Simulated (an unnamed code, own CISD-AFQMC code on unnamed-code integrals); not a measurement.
Si2, SMILES `[Si]=[Si]` (lower triplet) (charge 0, multiplicity 3). The linear singlet lies higher and needs more than one determinant, so no gap is given.

Cartesian coordinates (Å):
SMILES: [Si]=[Si]
```xyz
2

Si     1.1342     0.0000     0.0000
Si    -1.1342     0.0000     0.0000
```
Charge 0, spin multiplicity 3.

Frozen-core energies in cc-pVTZ from the unnamed code at a geometry from B3LYP-D3(BJ)/def2-TZVP; the HF reference has <S^2> = 2.02 and the T1 diagnostic is 0.019.

```
level                                                                             energy (Ha)  difference from CCSDT(Q) (mHa)
--------------------------------------------------------------------------------  -----------  ------------------------------
HF                                                                                 -577.77766                          203.11
MP2                                                                                -577.93545                           45.31
CCSD                                                                               -577.96667                           14.10
CCSD(T)                                                                            -577.97800                            2.77
CCSDT                                                                              -577.97989                            0.88
phaseless AFQMC, CISD trial (own CISD-AFQMC code on the unnamed code integrals; ±0.30 mHa)   -577.97872                            2.05
CCSDT(Q)                                                                           -577.98077                            0.00
```
